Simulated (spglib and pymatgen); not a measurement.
Space group P4/mmm (No. 123); a = b = 3.854 Å, c = 16.084 Å, α = β = γ = 90.00°

```
atom  site  symmetry       x       y       z
----  ----  --------  ------  ------  ------
Sr      2g       4mm  0.0000  0.0000  0.2226
Sm      1a     4/mmm  0.0000  0.0000  0.0000
Cu      1b     4/mmm  0.0000  0.0000  0.5000
Cu      2h       4mm  0.5000  0.5000  0.1070
Pb      2h       4mm  0.5000  0.5000  0.3881
O       4i      2mm.  0.0000  0.5000  0.0946
O       2g       4mm  0.0000  0.0000  0.3843
O       2h       4mm  0.5000  0.5000  0.2523
```

Problem. Which lines does a powder of this crystal give with Co Kα radiation (λ = 1.79026 Å)?

Solution. Simulated powder pattern, Co Kα, λ = 1.79026 Å (kinematic, ideal powder, no thermal factors, no anomalous dispersion; the 30 strongest lines at most, above 1 %, up to 2θ = 90°):

| 2θ (°) | d (Å) | I/Imax (%) | hkl |
|---|---|---|---|
| 6.38 | 16.084 | 4.8 | (001) |
| 12.78 | 8.042 | 9.8 | (002) |
| 19.22 | 5.361 | 4.1 | (003) |
| 25.72 | 4.021 | 4.3 | (004) |
| 26.86 | 3.854 | 4.0 | (100) |
| 27.64 | 3.748 | 27 | (101) |
| 32.31 | 3.217 | 9.9 | (005) |
| 33.24 | 3.129 | 4.1 | (103) |
| 37.53 | 2.782 | 100 | (104) |
| 38.35 | 2.725 | 66 | (110) |
| 38.92 | 2.687 | 4.3 | (111) |
| 39.01 | 2.681 | 2.4 | (006) |
| 43.24 | 2.429 | 3.4 | (113) |
| 48.00 | 2.201 | 15 | (106) |
| 51.00 | 2.079 | 20 | (115) |
| 52.87 | 2.011 | 7.8 | (008) |
| 55.36 | 1.927 | 30 | (200) |
| 62.01 | 1.738 | 1.6 | (204) |
| 62.98 | 1.714 | 6.6 | (211) |
| 65.57 | 1.653 | 6.2 | (205) |
| 67.02 | 1.621 | 8.2 | (109) |
| 67.18 | 1.618 | 15 | (118) |
| 67.63 | 1.608 | 3.7 | (0 0 10) |
| 68.81 | 1.584 | 37 | (214) |
| 76.26 | 1.450 | 7.6 | (216) |
| 80.10 | 1.391 | 9.5 | (208) |
| 80.52 | 1.385 | 6.9 | (1 1 10) |
| 82.14 | 1.363 | 9.5 | (220) |
| 88.70 | 1.281 | 1.6 | (301) |
| 89.99 | 1.266 | 1.8 | (1 0 12) |

The structure is the DFT-relaxed one (GGA, GGA+U or r2SCAN) of Materials Project entry mp-20437. Analysis: spglib and pymatgen, 0.01 Å.
